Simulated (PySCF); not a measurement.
Gas-phase reaction: 4 AlCl₂ + 2 C₄H₁₀ (n-butane) → 4 Al(CH₃)Cl₂ + C₄H₈ (trans-2-butene)

Method: PySCF energies plus ideal-gas RRHO corrections (1 bar). † marks an energy on the PBE0/def2-TZVP geometry and frequencies; other levels use their own. 6-31G* has spherical d functions here. Open shells (unrestricted): AlCl₂ (multiplicity 2); the rest are closed-shell singlets. B3LYP is the form with VWN-RPA correlation. Al(CH₃)Cl₂: computed as isolated molecules; such fragments, hydroxides, amides, oligomers or adducts are transient or little studied in the gas.

```json
[
 {"level": "B3LYP/6-31G*", "ΔH°(298 K), kJ": "-498"},
 {"level": "HF/def2-TZVP†", "ΔH°(298 K), kJ": "(withheld)"},
 {"level": "M06-2X/def2-TZVP†", "ΔH°(298 K), kJ": "-537"},
 {"level": "PBE/def2-TZVP†", "ΔH°(298 K), kJ": "(withheld)"},
 {"level": "PBE0/def2-TZVP", "ΔH°(298 K), kJ": "(withheld)"},
 {"level": "r2SCAN/def2-TZVP†", "ΔH°(298 K), kJ": "-532"},
 {"level": "ωB97X-V/def2-TZVP†", "ΔH°(298 K), kJ": "-583"}
]
```

Some entries are withheld; supply them.


- HF/def2-TZVP†, ΔH°(298 K), kJ: -415
- PBE/def2-TZVP†, ΔH°(298 K), kJ: -515
- PBE0/def2-TZVP, ΔH°(298 K), kJ: -517
